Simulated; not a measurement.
A self-consistent single point of a (100) slab of PbS (cut from a parent of space group no. 225; 8 atoms in the cell) with the unnamed code.

Level of theory: PBEsol, default PAW files made with PBE (plane waves; the unnamed code).

```xyz
8
Lattice="4.1792 0.0000 0.0000 -4.1792 4.1792 0.0000 0.0000 0.0000 22.8655" Properties=species:S:1:pos:R:3 pbc="T T T"
Pb     0.0000     0.0000     9.9552
Pb    -2.0896     2.0896     7.0000
Pb     0.0000     0.0000    15.8655
Pb    -2.0896     2.0896    12.9103
S      0.0000     0.0000     7.0000
S     -2.0896     2.0896     9.9552
S      0.0000     0.0000    12.9103
S     -2.0896     2.0896    15.8655
```

Reference input (self-consistent single point, DFT, PBEsol, plane waves, default PAW files made with PBE): basis.ecutwfc = 420 eV; kpoints.mp_grid.grid = 7 7 1; hamiltonian.xc = pbesol; hamiltonian.pseudopotentials = {kind: paw} (the program's default PAW files); scf.occupations.method = fermi_dirac; scf.occupations.width = 0.02 eV. This run's input differs from it in these lines:

Input for the unnamed code:
```diff
@@ -17,3 +17,3 @@
 kpoints:
-  mp_grid: { grid: [7, 7, 1] }
+  mp_grid: { grid: [8, 8, 1] }
 hamiltonian:
```

The program printed (abridged):

```
SCF iter   1: F=—  HF=-50563.011727 eV  |F-HF|=—  |Δ(HF+E_count)|=         —  Δρ=2.82e-3  dr2=7.07e-2  ethr=1.77e-3  ⟨swp⟩=8.5  Hψ=3369  notcnv=0
all-band conjugate gradients solve this SCF's bands
preconditioner: auto → Resta (q_TF=auto, 2.087 Å⁻¹)
SCF iter   2: F=—  HF=-50562.996429 eV  |F-HF|=—  |Δ(HF+E_count)|=   1.53e-2  Δρ=8.82e-4  dr2=1.05e-2  ethr=8.83e-5  ⟨swp⟩=3.1  Hψ=1179  notcnv=0  defer=42
   [... lines left out ...]
SCF iter   5: F=—  HF=-50562.995176 eV  |F-HF|=—  |Δ(HF+E_count)|=   1.53e-5  Δρ=6.12e-5  dr2=2.13e-5  ethr=4.35e-7  ⟨swp⟩=2.1  Hψ=937  notcnv=0  defer=42
SCF iter   6: F=—  HF=-50562.995175 eV  |F-HF|=—  |Δ(HF+E_count)|=   1.59e-6  Δρ=1.77e-5  dr2=1.61e-6  ethr=2.66e-8  ⟨swp⟩=2.1  Hψ=1068  notcnv=0  defer=42
SCF iter   7: F=—  HF=-50562.995176 eV  |F-HF|=—  |Δ(HF+E_count)|=   1.12e-6  Δρ=5.80e-6  dr2=1.54e-7  ethr=2.01e-9  ⟨swp⟩=2.1  Hψ=1169  notcnv=0  defer=42
SCF iter   8: F=-50562.995176 eV  HF=-50562.995176 eV  |F-HF|=2.47e-10  |Δ(HF+E_count)|=   1.67e-7  Δρ=1.23e-6  dr2=7.70e-9  ethr=1.25e-10  ⟨swp⟩=17.7  Hψ=3746  notcnv=0
SCF 1 converged in 8 iterations: F = -50562.995176 eV  dr2 = 7.70e-9
Free energy (F): -50562.995176 eV
Internal energy: -50562.995176 eV  (E = F + TS)
E sigma→0 (E₀):  -50562.995176 eV
Fermi energy:    2.547369 eV
--- Forces (eV/Å), atoms counted from 1 ---
  atom   1  Pb     0.00000000     0.00000000    -0.40182109
  atom   2  Pb     0.00000000     0.00000000     0.39907555
  atom   3  Pb     0.00000000     0.00000000    -0.39907555
  atom   4  Pb     0.00000000     0.00000000     0.40182109
  atom   5  S      0.00000000     0.00000000     0.30314285
  atom   6  S      0.00000000     0.00000000    -0.46329089
  atom   7  S      0.00000000     0.00000000     0.46329089
  atom   8  S      0.00000000     0.00000000    -0.30314285
--- Stress (GPa, compression-positive) ---
       -0.732997       0.000000       0.000000
        0.000000      -0.732997       0.000000
        0.000000       0.000000      -1.472008
  P = ⅓ Tr σ = -0.9793 GPa (-9.793 kbar)
  The stress holds the Pulay correction. Without it, at fixed plane waves, as pw.x and ABINIT print it: P = -0.9865 GPa
```

The run converged in 8 iterations. Against the reference run the free energy hardly moves (within 1 meV/atom), the largest force moves little (0.454 to 0.463 eV/Å) and the gap on the mesh goes from 1.098 to 0.979 eV.

The starting cell has typed, rounded lattice constants, without a prior relaxation at this level. The slab is cut from that crystal, and its faces are unrelaxed. Its lattice was rescaled by up to half a per cent. Spin-orbit coupling is off. Spin polarisation is off, though cut faces can carry moments; a gap of a slab can lie between surface states. Another mesh or the band path of this cell gives a smaller gap, so this value is not converged in the mesh.
